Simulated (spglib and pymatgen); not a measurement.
The cell below is in an arbitrary setting: basis, origin, orientation and order of atoms are not standard.

```
CELL_PARAMETERS angstrom
      6.10764     0.00000     0.00000
      3.05382     3.05382     0.00000
      3.05382     6.10764     3.05382
ATOMIC_POSITIONS crystal
  Au 0.53138 0.20499 0.90847
  Ga 0.28138 0.70499 0.40847
  Ga 0.78138 0.70499 0.40847
```

Q: Determine the space group and list the independent atoms.

A: Cubic, point group m-3m, Pearson symbol cF12; the primitive cell holds 3 atoms. Sites, in one of the equivalent choices of origin:

Space group Fm-3m (No. 225); a = b = c = 6.1076 Å, α = β = γ = 90.00°

```
atom  site  symmetry       x       y       z
----  ----  --------  ------  ------  ------
Ga      8c      -43m  0.2500  0.2500  0.2500
Au      4a      m-3m  0.0000  0.0000  0.0000
```

The structure is the DFT-relaxed one (GGA, GGA+U or r2SCAN) of Materials Project entry mp-2776. By spglib and pymatgen, symprec 0.01 Å.
